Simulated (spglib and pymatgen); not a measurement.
## SbRh: a form to analyse

Space group Pnma (No. 62); a = 6.004 Å, b = 3.883 Å, c = 6.398 Å, α = 90.00°, β = 90.00°, γ = 90.00°

| atom | site | symmetry | x | y | z |
|---|---|---|---|---|---|
| Sb | 4c | .m. | 0.1979 | 0.2500 | 0.4094 |
| Rh | 4c | .m. | 0.0046 | 0.2500 | 0.8041 |

Which reflections appear in the electron diffraction pattern down [211]?

one of each Friedel pair, out to 0.96 1/Å (kinematic intensities, thin crystal, no double diffraction; above 0.5 % of the strongest):

| hkl | g (1/Å) | d (Å) | I (%) |
|---|---|---|---|
| 0 1 -1 | 0.301 | 3.320 | 12 |
| 1 -1 -1 | 0.344 | 2.905 | 85 |
| 1 0 -2 | 0.354 | 2.823 | 100 |
| 1 1 -3 | 0.560 | 1.785 | 0.7 |
| 0 2 -2 | 0.602 | 1.660 | 4.5 |
| 2 -1 -3 | 0.630 | 1.587 | 4.2 |
| 2 -2 -2 | 0.688 | 1.453 | 42 |
| 2 0 -4 | 0.708 | 1.412 | 18 |
| 1 -3 1 | 0.806 | 1.241 | 17 |
| 1 2 -4 | 0.827 | 1.209 | 12 |
| 2 -3 -1 | 0.856 | 1.169 | 39 |
| 0 3 -3 | 0.904 | 1.107 | 45 |
| 3 -2 -4 | 0.952 | 1.051 | 4.5 |
| 3 -1 -5 | 0.963 | 1.039 | 3.6 |

Structure: Materials Project mp-20619, relaxed with DFT. (spglib and pymatgen; tolerance 0.01 Å.)
